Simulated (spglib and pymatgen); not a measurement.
Space group Pbca (No. 61); a = 7.994 Å, b = 15.493 Å, c = 8.290 Å, α = β = γ = 90.00°

```tsv
atom	site	symmetry	x	y	z
Sr	8c	1	0.2243	0.3895	0.4500
I	8c	1	0.3405	0.2967	0.1091
I	8c	1	0.0047	0.0331	0.2668
```

Problem. Compute the powder pattern for Cu Kα radiation (λ = 1.54184 Å).

Solution. Simulated powder pattern, Cu Kα, λ = 1.54184 Å (kinematic, ideal powder, no thermal factors, no anomalous dispersion; the 30 strongest lines at most, above 1 %, up to 2θ = 90°):

```
2θ (°)  d (Å)  I/Imax (%)    hkl
------  -----  ----------  -----
19.21   4.619          21  (121)
22.98   3.870          42  (210)
23.14   3.844          35  (131)
24.35   3.655          66  (022)
24.87   3.580          48  (112)
25.07   3.552          87  (220)
25.38   3.509         100  (041)
26.82   3.324          66  (122)
27.32   3.265          61  (221)
27.76   3.213          72  (141)
28.23   3.161          32  (230)
31.08   2.877          98  (202)
31.61   2.830          46  (042)
32.18   2.782          45  (240)
33.22   2.697          55  (222)
33.59   2.668          30  (142)
34.00   2.637          19  (241)
34.46   2.603          60  (023)
36.30   2.475          20  (123)
37.30   2.411          20  (321)
38.20   2.356          64  (161)
38.32   2.349          19  (251)
40.67   2.218          37  (312)
43.11   2.098          32  (261)
45.29   2.002          36  (024)
46.95   1.935          29  (420)
48.26   1.886          28  (081)
59.55   1.552          26  (461)
62.13   1.494          20  (443)
63.06   1.474          24  (283)
```

Structure: Materials Project mp-23181, relaxed with DFT. Worked out with spglib and pymatgen to 0.01 Å.
